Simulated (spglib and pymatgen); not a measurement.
**Na3VP2O9: a form to analyse**

Space group P2₁/m (No. 11); a = 6.319 Å, b = 6.470 Å, c = 9.767 Å, α = 90.00°, β = 108.63°, γ = 90.00°

```
atom  site  symmetry       x       y       z
----  ----  --------  ------  ------  ------
Na      4f         1  0.7766  0.0076  0.1751
Na      2e         m  0.2685  0.7500  0.1802
V       2e         m  0.2121  0.2500  0.4218
P       2e         m  0.2435  0.7500  0.4998
P       2e         m  0.2603  0.2500  0.0970
O       2e         m  0.1209  0.7500  0.6146
O       4f         1  0.1853  0.5584  0.3993
O       2e         m  0.2778  0.2500  0.6001
O       2e         m  0.5038  0.2500  0.4134
O       2e         m  0.1095  0.2500  0.2051
O       2e         m  0.0969  0.2500  0.9403
O       4f         1  0.4009  0.0513  0.1247
```

Primitive lattice vectors (Å):
```
 6.3186   0.0000   0.0000
 0.0000   6.4700   0.0000
-3.1198   0.0000   9.2550
```

**Question.** Compute the reciprocal basis b1, b2, b3 (a_i·b_j = 2π δ_ij).

**Answer.** rows in 1/Å:
```
0.9944  0.0000  0.3352
0.0000  0.9711  0.0000
0.0000  0.0000  0.6789
```

Zone volume 0.6556 Å⁻³.

**Question.** How many irreducible k-points remain of a Γ-centred 6×5×4 mesh, with time reversal?

**Answer.** 42 of 120.

The structure is the DFT-relaxed one (GGA, GGA+U or r2SCAN) of Materials Project entry mp-863292. (spglib and pymatgen; tolerance 0.01 Å.)
